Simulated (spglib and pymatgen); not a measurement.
A powder of GdInPt$_{2}$ is hexagonal.

Simulated powder pattern, Co Kα, λ = 1.79026 Å (kinematic, ideal powder, no thermal factors, no anomalous dispersion; the 18 strongest lines at most, above 1 %, up to 2θ = 90°):

| 2θ (°) | I/Imax (%) |
|---|---|
| 22.74 | 6.5 |
| 26.14 | 20 |
| 28.56 | 2.9 |
| 34.92 | 10 |
| 43.71 | 100 |
| 46.12 | 86 |
| 52.02 | 4.5 |
| 53.78 | 3.1 |
| 54.07 | 6.6 |
| 59.12 | 2.3 |
| 65.42 | 32 |
| 72.52 | 3.2 |
| 73.50 | 2.7 |
| 73.74 | 2.7 |
| 78.09 | 2.0 |
| 78.57 | 13 |
| 83.73 | 34 |
| 85.44 | 16 |

**Question.** What lattice and cell parameters give these lines?

**Answer.** Centring P, a = b = 4.571 Å, c = 9.081 Å, α = β = 90.00°, γ = 120.00°. Lines: 22.74° (0002), 26.14° (1 0 -1 0), 28.56° (1 0 -1 1), 34.92° (1 0 -1 2), 43.71° (1 0 -1 3), 46.12° (1 1 -2 0), 52.02° (1 1 -2 2), 53.78° (2 0 -2 0), 54.07° (1 0 -1 4), 59.12° (2 0 -2 2), 65.42° (2 0 -2 3), 72.52° (0006), 73.50° (2 1 -3 0), 73.74° (2 0 -2 4), 78.09° (2 1 -3 2), 78.57° (1 0 -1 6), 83.73° (2 1 -3 3), 85.44° (3 0 -3 0). The structure behind the pattern has space group P6₃/mmc (No. 194); the lines alone need not fix it.

The structure is the DFT-relaxed one (GGA, GGA+U or r2SCAN) of Materials Project entry mp-22656. Analysis: spglib and pymatgen, 0.01 Å.
